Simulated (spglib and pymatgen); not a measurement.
The cell below is in an arbitrary setting: basis, origin, orientation and order of atoms are not standard.

```
CELL_PARAMETERS angstrom
     -6.95538    -1.25664     0.02381
     -1.80857    -1.42088     3.02440
     -2.97644     5.08787     5.38388
ATOMIC_POSITIONS crystal
  As 0.58506 0.84804 0.21133
  As 0.56008 0.87302 0.71133
  As 0.08506 0.59862 0.96075
  As 0.06008 0.62360 0.46075
  Co 0.17952 0.19124 0.77367
  Co 0.96562 0.40514 0.27367
  Co 0.46562 0.28040 0.89841
  Co 0.67952 0.06650 0.39841
  Rh 0.35705 0.78088 0.50650
  Rh 0.78809 0.34984 0.00650
  Rh 0.28809 0.69076 0.16558
  Rh 0.85705 0.12180 0.66558
```

Q: Determine the space group and list the independent atoms.

A: Orthorhombic, point group mmm, Pearson symbol oP12; the primitive cell holds 12 atoms. Sites, in one of the equivalent choices of origin:

Space group Pnma (No. 62); a = 5.960 Å, b = 3.800 Å, c = 7.021 Å, α = β = γ = 90.00°

| atom | site | symmetry | x | y | z |
|---|---|---|---|---|---|
| Co | 4c | .m. | 0.3569 | 0.2500 | 0.4376 |
| As | 4c | .m. | 0.2375 | 0.2500 | 0.1247 |
| Rh | 4c | .m. | 0.0345 | 0.7500 | 0.3295 |

Structure: Materials Project mp-22546, relaxed with DFT. By spglib and pymatgen, symprec 0.01 Å.
